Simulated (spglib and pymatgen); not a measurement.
**La(NiGe)2 in I4/mmm**

Space group I4/mmm (No. 139); a = 4.184 Å, b = 4.184 Å, c = 9.882 Å, α = 90.00°, β = 90.00°, γ = 90.00°

| atom | site | symmetry | x | y | z |
|---|---|---|---|---|---|
| La | 2a | 4/mmm | 0.0000 | 0.0000 | 0.0000 |
| Ni | 4d | -4m2 | 0.0000 | 0.5000 | 0.2500 |
| Ge | 4e | 4mm | 0.0000 | 0.0000 | 0.3634 |

Q: How many optical modes are there at Γ, of which symmetry, and which show in IR and Raman spectra?

A: Point group 4/mmm, 5 atoms in the primitive cell, 15 modes. Γ = A1g + B1g + 2Eg + 3A2u + 3Eu. Acoustic: A2u + Eu. IR active: 2A2u + 2Eu. Raman active: A1g + B1g + 2Eg. Silent: none. (Labels as in phonopy's character tables, standard setting.)

Q: Which tensor components does the point group allow?

A: 
* **Point group**: 4/mmm
* **Centre of inversion**: yes
* **Chiral (Sohncke) group**: no
* **Spontaneous polarisation**: forbidden
* **Dielectric tensor**: 2 independent; non-zero ε11, ε22, ε33
* **Piezoelectric tensor**: all zero
* **Elastic tensor**: 6 independent; non-zero C11, C12, C13, C22, C23, C33, C44, C55, C66

(Cartesian frame: a along x, b in the xy plane; Voigt indices.)

Coordinates from mp-19979 of the Materials Project (computed, not measured). (spglib and pymatgen; tolerance 0.01 Å.)
